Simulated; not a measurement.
Time series of an NVE run of InP (zinc blende), cell In32P32, begun in the crystal structure [in the run: it stayed crystalline; density 4.72 g/cm³]. Level of theory: PBEsol (plane waves, PAW). Free energies are counted from the first row's. On the run's last frame a denser k-mesh moved the forces by 0.017 eV/Å rms, the static pressure by -0.12 GPa and the free energy by -64 meV/atom, which is about how far such values are converged.

| t (fs) | F − F0 (eV) | E_kin (eV) | P (GPa) | gap at the supercell's Γ (eV) |
|---|---|---|---|---|
| 0.0 | 0.000 | 2.489 | -0.16 | 0.42 |
| 90.0 | -0.118 | 2.606 | -0.28 | 0.42 |
| 180.0 | 0.277 | 2.212 | -0.24 | 0.43 |
| 270.0 | 0.132 | 2.358 | -0.19 | 0.42 |
| 360.0 | 0.287 | 2.202 | -0.29 | 0.40 |
| 450.0 | -0.071 | 2.560 | -0.18 | 0.44 |
| 540.0 | 0.173 | 2.317 | -0.28 | 0.42 |
| 630.0 | 0.200 | 2.290 | -0.20 | 0.43 |
| 720.0 | 0.193 | 2.296 | -0.24 | 0.41 |
| 810.0 | -0.007 | 2.496 | -0.27 | 0.43 |
| 900.0 | 0.076 | 2.412 | -0.29 | 0.43 |
| 990.0 | 0.192 | 2.297 | -0.28 | 0.42 |
| 1080.0 | 0.242 | 2.248 | -0.32 | 0.41 |
| 1170.0 | 0.107 | 2.382 | -0.27 | 0.43 |
| 1260.0 | 0.220 | 2.269 | -0.35 | 0.42 |
| 1350.0 | 0.031 | 2.459 | -0.30 | 0.42 |
| 1440.0 | -0.008 | 2.497 | -0.24 | 0.44 |
| 1530.0 | 0.236 | 2.254 | -0.24 | 0.40 |
| 1620.0 | 0.145 | 2.344 | -0.34 | 0.41 |
| 1710.0 | 0.168 | 2.322 | -0.17 | 0.42 |
| 1800.0 | 0.289 | 2.200 | -0.23 | 0.40 |
| 1890.0 | 0.152 | 2.337 | -0.29 | 0.43 |
| 1980.0 | 0.106 | 2.383 | -0.25 | 0.42 |
| 2070.0 | 0.060 | 2.430 | -0.20 | 0.43 |
| 2160.0 | 0.262 | 2.227 | -0.25 | 0.41 |
| 2250.0 | 0.182 | 2.307 | -0.24 | 0.42 |
| 2340.0 | 0.301 | 2.188 | -0.23 | 0.39 |
| 2430.0 | -0.086 | 2.575 | -0.24 | 0.42 |
| 2520.0 | 0.197 | 2.293 | -0.24 | 0.42 |
| 2610.0 | 0.113 | 2.376 | -0.27 | 0.41 |
| 2700.0 | 0.340 | 2.150 | -0.30 | 0.42 |
| 2790.0 | -0.035 | 2.524 | -0.19 | 0.40 |
| 2880.0 | -0.011 | 2.500 | -0.29 | 0.41 |
| 2970.0 | 0.288 | 2.202 | -0.33 | 0.40 |
| 3060.0 | 0.094 | 2.395 | -0.22 | 0.42 |
| 3150.0 | -0.055 | 2.544 | -0.20 | 0.43 |
| 3240.0 | 0.204 | 2.285 | -0.34 | 0.40 |
| 3330.0 | 0.163 | 2.326 | -0.27 | 0.42 |
| 3420.0 | 0.211 | 2.279 | -0.23 | 0.41 |
| 3510.0 | 0.029 | 2.460 | -0.30 | 0.41 |
| 3600.0 | 0.154 | 2.335 | -0.30 | 0.40 |
| 3690.0 | 0.309 | 2.181 | -0.22 | 0.40 |
| 3780.0 | 0.069 | 2.421 | -0.28 | 0.42 |
| 3870.0 | 0.242 | 2.248 | -0.17 | 0.43 |
| 3960.0 | -0.096 | 2.585 | -0.33 | 0.42 |
| 4050.0 | 0.368 | 2.122 | -0.28 | 0.40 |
| 4140.0 | 0.196 | 2.294 | -0.22 | 0.42 |
| 4230.0 | 0.144 | 2.346 | -0.22 | 0.42 |
| 4320.0 | 0.242 | 2.247 | -0.29 | 0.42 |
| 4410.0 | 0.041 | 2.448 | -0.27 | 0.42 |
| 4500.0 | 0.025 | 2.465 | -0.16 | 0.42 |
| 4590.0 | 0.346 | 2.144 | -0.28 | 0.42 |
| 4680.0 | 0.273 | 2.217 | -0.26 | 0.41 |
| 4770.0 | -0.046 | 2.534 | -0.22 | 0.44 |
| 4860.0 | 0.191 | 2.299 | -0.25 | 0.40 |
| 4950.0 | 0.159 | 2.331 | -0.28 | 0.43 |
| 5040.0 | 0.158 | 2.331 | -0.31 | 0.40 |
| 5130.0 | -0.082 | 2.571 | -0.30 | 0.42 |
| 5220.0 | 0.204 | 2.286 | -0.29 | 0.42 |
| 5310.0 | 0.386 | 2.104 | -0.26 | 0.38 |
| 5400.0 | -0.169 | 2.658 | -0.27 | 0.45 |
| 5490.0 | 0.013 | 2.476 | -0.29 | 0.41 |
| 5580.0 | 0.175 | 2.314 | -0.19 | 0.41 |
| 5670.0 | 0.398 | 2.092 | -0.27 | 0.42 |
| 5760.0 | 0.020 | 2.469 | -0.33 | 0.40 |
| 5850.0 | -0.067 | 2.556 | -0.25 | 0.42 |
| 5940.0 | 0.221 | 2.268 | -0.25 | 0.43 |

Estimate the mean temperature and pressure of the run and judge its energy conservation.

With 3N − 3 = 189 degrees of freedom, T = 2⟨E_kin⟩/((3N − 3)k_B) = 288 K over all steps; mean pressure -0.26 GPa; F + E_kin drifts by 0.00 meV/atom per ps, negligible against the kinetic energy of 37 meV/atom. The gap at the supercell's Γ point averages 0.42 eV.
